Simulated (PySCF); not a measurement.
Gas-phase reaction: 3 SiH₂Cl₂ + HO₂ + 2 Si₂O(OH)₆ → 3 SiHCl₂ + 4 Si(OH)₄

Energies from PySCF, thermal terms from the rigid-rotor harmonic-oscillator model, ideal gas at 1 bar. † marks an energy on the PBE0/def2-TZVP geometry and frequencies; other levels use their own. MP2 freezes the core. Open shells (unrestricted): HO₂ (multiplicity 2), SiHCl₂ (multiplicity 2); the rest are closed-shell singlets. Si₂O(OH)₆, SiHCl₂: computed as isolated molecules; such fragments, hydroxides, amides, oligomers or adducts are transient or little studied in the gas. MP2 isn't extrapolated to the basis-set limit.

| level | ΔH°(298 K), kJ |
|---|---|
| HF/def2-TZVP† | … |
| MP2/def2-TZVPP† | 21 |
| PBE/def2-SVP | 91 |
| PBE0/def2-SVP† | 82 |
| LDA/def2-TZVP† | … |

Some entries are withheld; supply them.


- HF/def2-TZVP†, ΔH°(298 K), kJ: 20
- LDA/def2-TZVP†, ΔH°(298 K), kJ: 68
